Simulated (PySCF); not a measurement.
Gas-phase reaction: AlH₃.NH₃ + 5 N = Al + 3 N₂H₂

Method: PySCF energies plus ideal-gas RRHO corrections (1 bar). † marks an energy on the PBE0/def2-TZVP geometry and frequencies. Open shells (unrestricted): N (multiplicity 4), Al (multiplicity 2); the rest are closed-shell singlets. Spin-orbit splitting is ignored; it lowers the true energy and changes the entropy of Al. B3LYP is the form with VWN-RPA correlation. Adducts (AlH₃.NH₃) have no counterpoise correction, and HF, PBE, BLYP, B3LYP and PBE0 lack dispersion. AlH₃.NH₃: computed as isolated molecules; such fragments, hydroxides, amides, oligomers or adducts are transient or little studied in the gas.

PBE/def2-TZVP† gives ΔH°(298 K) = -1640 kJ.

Task: What do B3LYP/def2-TZVP†, PBE0/def2-QZVP†, ωB97X-V/def2-TZVP† give?

Result: B3LYP/def2-TZVP†: -1448 kJ; PBE0/def2-QZVP†: -1435 kJ; ωB97X-V/def2-TZVP†: -1424 kJ. For scale, ΔH°(298 K) is -1640 kJ at this level, -1422 kJ at ωB97M-V/def2-TZVP†, and runs from -2794 to -99 kJ over the 20 levels computed.
